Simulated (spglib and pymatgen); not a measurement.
Ta5Ga3: hexagonal, a = 7.7406 Å, b = 7.7406 Å, c = 5.2835 Å, α = 90.00°, β = 90.00°, γ = 120.00°.

### Question
Compute d for (-2 -1 3) and (201) and their interplanar angle.

### Answer
d(-2 -1 3) = 1.446 Å, d(201) = 2.830 Å, angle between normals 90.9°; both lie in the zone [-1 8 2].

### Question
Compute d for (1 3 -2) and (3 -1 0) and their interplanar angle.

### Answer
d(1 3 -2) = 1.520 Å, d(3 -1 0) = 2.534 Å, angle between normals 69.9°; both lie in the zone [-1 -3 -5].

### Question
Give the spacings of the planes (-1 -1 2) and (1 2 -2) and the angle between them.

### Answer
d(-1 -1 2) = 2.182 Å, d(1 2 -2) = 1.829 Å, angle between normals 166.2°; both lie in the zone [-2 0 -1].

Structure: Materials Project mp-30668, relaxed with DFT. By spglib and pymatgen, symprec 0.01 Å.
